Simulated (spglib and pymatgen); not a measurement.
KLaF₄: one structure

```cif
data_F16K4La4
_chemical_formula_sum 'K4 La4 F16'
_space_group_name_H-M_alt 'Pnma'
_space_group_IT_number 62
_space_group_name_Hall '-P 2ac 2n'
_cell_length_a 6.29562
_cell_length_b 3.83545
_cell_length_c 15.58814
_cell_angle_alpha 90.000
_cell_angle_beta 90.000
_cell_angle_gamma 90.000
loop_
_atom_site_label
_atom_site_type_symbol
_atom_site_symmetry_multiplicity
_atom_site_Wyckoff_symbol
_atom_site_fract_x
_atom_site_fract_y
_atom_site_fract_z
_atom_site_occupancy
K1 K 4 c 0.22251 0.25000 0.20231 1
La1 La 4 c 0.24851 0.75000 0.43731 1
F1 F 4 c 0.10196 0.25000 0.36340 1
F2 F 4 c 0.13855 0.25000 0.53710 1
F3 F 4 c 0.00542 0.25000 0.06006 1
F4 F 4 c 0.08580 0.25000 0.80293 1
```

Q: Compute the powder pattern for Ag Kα radiation (λ = 0.560885 Å).

A: Simulated powder pattern, Ag Kα, λ = 0.560885 Å (kinematic, ideal powder, no thermal factors, no anomalous dispersion; the 30 strongest lines at most, above 1 %, up to 2θ = 30°):

```csv
2θ (°),I/Imax (%),hkl
4.12,75,(002)
6.57,69,(102)
9.71,84,(104)
10.04,100,(111)
10.22,35,(200)
10.43,50,(013)+(201)
11.03,10,(202)
12.84,8.4,(114)
13.24,8.6,(210)
13.31,33,(015)
14.62,86,(213)
16.55,18,(008)
16.82,65,(215)+(020)
17.46,33,(304)
17.52,52,(117)
17.65,36,(311)
18.07,11,(122)
19.45,27,(124)
19.49,12,(208)
19.72,12,(220)
21.11,10,(119)
22.80,12,(317)
23.08,13,(413)
23.68,12,(028)
24.33,23,(324)
25.85,11,(228)
26.48,22,(2 1 11)+(408)
27.20,11,(511)+(134)
28.11,11,(233)
29.76,9.6,(137)
```

The structure is the DFT-relaxed one (GGA, GGA+U or r2SCAN) of Materials Project entry mp-1211260. Worked out with spglib and pymatgen to 0.01 Å.
